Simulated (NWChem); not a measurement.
Molecule: C₂H₇FSi; SMILES C[SiH2]CF

```xyz
11

C     -1.0099     1.5494     0.1379
Si     0.6086     0.6542    -0.1701
C      0.4588    -1.1533     0.4077
F     -0.6129    -1.7471    -0.2368
H     -1.2273     1.6159     1.2151
H     -0.9900     2.5705    -0.2718
H     -1.8328     0.9991    -0.3434
H      0.9400     0.6588    -1.6282
H      1.7422     1.2847     0.5800
H      0.2942    -1.2107     1.4994
H      1.3752    -1.7296     0.1879
```
Atoms are numbered in this order, from 1.

Program: NWChem. Medium grid unless said otherwise, to which SCAN and Minnesota functionals are sensitive. Structure relaxed at the PBE0/def2-SVP level. Hybrids' shares of exact exchange are those that their runs print; pure functionals count as 0. The functionals differ in more than this share.

| row | share of exact exchange | orbital gap (eV) |
|---|---|---|
| PBE/def2-TZVP | 0.00 | 6.82 |
| r2SCAN/def2-TZVP | 0.00 | 7.64 |
| TPSSh/def2-TZVP | 0.10 | 8.09 |
| B3LYP/def2-TZVP | 0.20 | withheld |
| Hartree-Fock/def2-TZVP | 1.00 | 15.30 |

Q: Fit a straight line of the last column on the one before it, predict the withheld value, and compare with the run.

A: 
1. Means of the 4 shown rows: x = 0.275, y = 9.463. Slope Σ(x − x̄)(y − ȳ)/Σ(x − x̄)² = 5.700/0.7075 = 8.057; intercept 7.247.
2. The shown rows scatter about the line by 0.291 (root mean square); the largest residual is -0.43, at PBE/def2-TZVP.
3. At x = 0.20 (B3LYP/def2-TZVP; inside the shown range) the line gives 8.86.
4. The run gives 8.67, -0.19 from the line, 0.7 times the scatter.
